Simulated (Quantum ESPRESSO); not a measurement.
Output of a Quantum ESPRESSO run (abridged):

```
     Message from routine setup:
     using ibrav=0 with symmetry is DISCOURAGED, use correct ibrav instead
     G-vector sticks info
     --------------------
     sticks:   dense  smooth     PW     G-vecs:    dense   smooth      PW
     Sum         433     433    127                11475    11475    1925

     bravais-lattice index     =            0
     lattice parameter (alat)  =       5.1058  a.u.
     unit-cell volume          =     182.0518 (a.u.)^3
     number of atoms/cell      =            2
     number of atomic types    =            1
     number of electrons       =        32.00
     number of Kohn-Sham states=           20
     kinetic-energy cutoff     =      60.0000  Ry
     charge density cutoff     =     240.0000  Ry
     scf convergence threshold =      1.0E-11
     mixing beta               =       0.5000
     number of iterations used =            8  plain     mixing
     Exchange-correlation= PBE
                           (   1   4   3   4   0   0   0)

     crystal axes: (cart. coord. in units of alat)
               a(1) = (   0.500000  -0.866025   0.000000 )
               a(2) = (   0.500000   0.866025   0.000000 )
               a(3) = (   0.000000   0.000000   1.579336 )

     reciprocal axes: (cart. coord. in units 2 pi/alat)
               b(1) = (  1.000000 -0.577350  0.000000 )
               b(2) = (  1.000000  0.577350 -0.000000 )
               b(3) = ( -0.000000  0.000000  0.633178 )

     ./Ru_ONCV_PBE-1.0.oncvpsp.upf
     Pseudo is Norm-conserving, Zval = 16.0
     Using radial grid of 1458 points,  6 beta functions with:

     atomic species   valence    mass     pseudopotential
     Ru               16.00   101.07000     Ru( 1.00)

      6 Sym. Ops. (no inversion) found

   Cartesian axes

     site n.     atom                  positions (alat units)
         1        Ru     tau(   1) = (   0.5000000   0.2886751   0.4133390  )
         2        Ru     tau(   2) = (   0.5000000  -0.2886751   1.1845019  )

     number of k points=    72  Fermi-Dirac smearing, width (Ry)=  0.0073
                       cart. coord. in units 2pi/alat
        k(    1) = (   0.0000000   0.0000000   0.0000000), wk =   0.0033333
        k(    2) = (   0.0000000   0.0000000   0.1055296), wk =   0.0066667
        k(    3) = (   0.0000000   0.0000000   0.2110592), wk =   0.0066667
   [... 69 lines left out ...]

     Dense  grid:    11475 G-vectors     FFT dimensions: (  25,  25,  40)

     Initial potential from superposition of free atoms

     starting charge      31.9989, renormalised to      32.0000

     Self-consistent Calculation

     iteration #  1     ecut=    60.00 Ry     beta= 0.50
     Davidson diagonalization with overlap
     ethr =  1.00E-02,  avg # of iterations =  3.3

     Threshold (ethr) on eigenvalues was too large:
     Diagonalizing with lowered threshold

     Davidson diagonalization with overlap
     ethr =  9.80E-05,  avg # of iterations =  2.5

     total energy              =    -377.07917123 Ry
     estimated scf accuracy    <       0.03810147 Ry

     iteration #  2     ecut=    60.00 Ry     beta= 0.50
     Davidson diagonalization with overlap
     ethr =  1.19E-04,  avg # of iterations =  2.0

     total energy              =    -377.08650151 Ry
     estimated scf accuracy    <       0.00111431 Ry

     iteration #  3     ecut=    60.00 Ry     beta= 0.50
     Davidson diagonalization with overlap
     ethr =  3.48E-06,  avg # of iterations =  2.1

     total energy              =    -377.08671659 Ry
     estimated scf accuracy    <       0.00028834 Ry

   [... 5 blocks of this kind left out ...]

     iteration #  9     ecut=    60.00 Ry     beta= 0.50
     Davidson diagonalization with overlap
     ethr =  1.86E-11,  avg # of iterations =  2.0

     total energy              =    -377.08676743 Ry
     estimated scf accuracy    <          5.4E-10 Ry

     iteration # 10     ecut=    60.00 Ry     beta= 0.50
     Davidson diagonalization with overlap
     ethr =  1.68E-12,  avg # of iterations =  2.0

     End of self-consistent calculation

          k = 0.0000 0.0000 0.0000 (  1423 PWs)   bands (ev):

   -49.0330 -48.8182 -19.5385 -18.5828 -18.5828 -18.4042 -18.4042 -18.3569
    16.1231  17.8676  21.4973  21.4973  21.7078  22.1553  22.1553  22.7556
    22.7556  25.3409  25.3409  25.4920

          k = 0.0000 0.0000 0.1055 (  1436 PWs)   bands (ev):

   -49.0193 -48.8323 -19.4641 -18.5714 -18.5714 -18.4386 -18.4158 -18.4158
    16.4328  17.9700  21.3411  21.3411  21.5557  21.9989  21.9989  23.1350
    23.1350  24.5260  25.3479  25.3479

   [... 70 blocks of this kind left out ...]

     the Fermi energy is    24.1481 ev

!    total energy              =    -377.08676743 Ry
     estimated scf accuracy    <          6.9E-12 Ry
     smearing contrib. (-TS)   =      -0.00457169 Ry
     internal energy E=F+TS    =    -377.08219574 Ry

     The total energy is F=E-TS. E is the sum of the following terms:
     one-electron contribution =     -63.11371694 Ry
     hartree contribution      =      54.25655114 Ry
     xc contribution           =     -39.69188547 Ry
     ewald contribution        =    -328.53314446 Ry

     convergence has been achieved in  10 iterations

     Forces acting on atoms (cartesian axes, Ry/au):

     atom    1 type  1   force =     0.00000000    0.00000000   -0.02352448
     atom    2 type  1   force =     0.00000000    0.00000000    0.02352448

     Total force =     0.033269     Total SCF correction =     0.000018

          total   stress  (Ry/bohr**3)                   (kbar)     P=       75.35
   0.00054543   0.00000000   0.00000000           80.23        0.00        0.00
   0.00000000   0.00054543   0.00000000            0.00       80.23        0.00
   0.00000000   0.00000000   0.00044575            0.00        0.00       65.57

   JOB DONE.
```

Problem. Reconstruct the input of this run.

Solution. Other spellings and defaults could give the same log, and not every line can be read from it. The input that was run (DFT, PBE, plane waves, SSSP 1.1.2 efficiency (PBE) pseudopotentials):

```fortran
&control
  calculation = 'scf'
  prefix = 'Ru'
  outdir = './work'
  pseudo_dir = './'
  tprnfor = .true.
  tstress = .true.
/
&system
  ibrav = 0
  nat = 2
  ntyp = 1
  ecutwfc = 60
  occupations = 'smearing'
  smearing = 'fermi-dirac'
  degauss = 0.0073499
/
&electrons
  conv_thr = 1.0e-11
  mixing_beta = 0.5
/
ATOMIC_SPECIES
Ru   101.0700  Ru_ONCV_PBE-1.0.oncvpsp.upf
ATOMIC_POSITIONS crystal
Ru    0.3333333333    0.6666666667    0.2617170000
Ru    0.6666666667    0.3333333333    0.7500000000
K_POINTS automatic
10 10 6  0 0 0
CELL_PARAMETERS angstrom
   1.3509349833    -2.3398880289     0.0000000000
   1.3509349833     2.3398880289     0.0000000000
   0.0000000000     0.0000000000     4.2671600000
```

The starting cell has typed, rounded lattice constants, without a prior relaxation at this level. Its lattice was rescaled by up to half a per cent. One atom was moved a little off its site on purpose. Spin polarisation is off. With a pressure of about 8 GPa the cell is away from its equilibrium volume at this level.
